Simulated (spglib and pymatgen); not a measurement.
Space group P6₃/mcm (No. 193); a = 8.8750 Å, b = 8.8750 Å, c = 6.0058 Å, α = 90.00°, β = 90.00°, γ = 120.00°

```tsv
atom	site	symmetry	x	y	z
Zr	4d	3.2	0.3333	0.6667	0.0000
Zr	6g	m2m	0.2802	0.2802	0.2500
Cd	2b	-3.m	0.0000	0.0000	0.0000
Pb	6g	m2m	0.6204	0.6204	0.2500
```

All Zr atoms are moved by 0.15 Å along [010], the rest is kept.

Problem. What space group results, and how do the sites split?

Solution. Orthorhombic, point group mm2 (order 4, from 24), Pearson symbol oS36. Geometry alone; nothing is said of energy. Sites in one of the equivalent settings:

Space group Amm2 (No. 38); a = 6.0058 Å, b = 15.3720 Å, c = 8.8750 Å, α = 90.00°, β = 90.00°, γ = 90.00°

```json
[
 {"atom": "Zr", "site": "8f", "symmetry": "1", "x": "0.2500", "y": "0.3333", "z": "0.0169"},
 {"atom": "Zr", "site": "4d", "symmetry": "m..", "x": "0.0000", "y": "0.1401", "z": "0.1570"},
 {"atom": "Zr", "site": "4e", "symmetry": "m..", "x": "0.5000", "y": "0.3599", "z": "0.3768"},
 {"atom": "Zr", "site": "2a", "symmetry": "mm2", "x": "0.0000", "y": "0.0000", "z": "0.7367"},
 {"atom": "Zr", "site": "2b", "symmetry": "mm2", "x": "0.5000", "y": "0.5000", "z": "0.7971"},
 {"atom": "Cd", "site": "4c", "symmetry": ".m.", "x": "0.2500", "y": "0.0000", "z": "0.0000"},
 {"atom": "Pb", "site": "4d", "symmetry": "m..", "x": "0.0000", "y": "0.3102", "z": "0.3102"},
 {"atom": "Pb", "site": "4e", "symmetry": "m..", "x": "0.5000", "y": "0.1898", "z": "0.1898"},
 {"atom": "Pb", "site": "2a", "symmetry": "mm2", "x": "0.0000", "y": "0.0000", "z": "0.3796"},
 {"atom": "Pb", "site": "2b", "symmetry": "mm2", "x": "0.5000", "y": "0.5000", "z": "0.1204"}
]
```

Structure: Materials Project mp-1189916, relaxed with DFT. (spglib and pymatgen; tolerance 0.01 Å.)
